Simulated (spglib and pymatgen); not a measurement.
## PrHo$_{3}$S$_{6}$ in P2₁/m

Space group P2₁/m (No. 11); a = 11.0423 Å, b = 3.9786 Å, c = 11.3122 Å, α = 90.00°, β = 108.83°, γ = 90.00°

| atom | site | symmetry | x | y | z |
|---|---|---|---|---|---|
| Pr | 2e | m | 0.5494 | 0.7500 | 0.1952 |
| Ho | 2e | m | 0.1794 | 0.7500 | 0.0018 |
| Ho | 2e | m | 0.0583 | 0.2500 | 0.6670 |
| Ho | 2e | m | 0.3384 | 0.2500 | 0.4126 |
| S | 2e | m | 0.0222 | 0.2500 | 0.8882 |
| S | 2e | m | 0.3028 | 0.7500 | 0.2512 |
| S | 2e | m | 0.1054 | 0.2500 | 0.4414 |
| S | 2e | m | 0.5819 | 0.2500 | 0.4072 |
| S | 2e | m | 0.7664 | 0.2500 | 0.2282 |
| S | 2e | m | 0.3806 | 0.2500 | 0.0365 |

**Question.** List all atoms of the conventional cell.

**Answer.** 20 atoms, in fractional coordinates:

```tsv
atom	x	y	z
Pr	0.4506	0.2500	0.8048
Pr	0.5494	0.7500	0.1952
Ho	0.1794	0.7500	0.0018
Ho	0.8206	0.2500	0.9982
Ho	0.0583	0.2500	0.6670
Ho	0.9417	0.7500	0.3330
Ho	0.3384	0.2500	0.4126
Ho	0.6616	0.7500	0.5874
S	0.0222	0.2500	0.8882
S	0.9778	0.7500	0.1118
S	0.3028	0.7500	0.2512
S	0.6972	0.2500	0.7488
S	0.1054	0.2500	0.4414
S	0.8946	0.7500	0.5586
S	0.4181	0.7500	0.5928
S	0.5819	0.2500	0.4072
S	0.2336	0.7500	0.7718
S	0.7664	0.2500	0.2282
S	0.3806	0.2500	0.0365
S	0.6194	0.7500	0.9635
```

Coordinates from mp-1188730 of the Materials Project (computed, not measured). (spglib and pymatgen; tolerance 0.01 Å.)
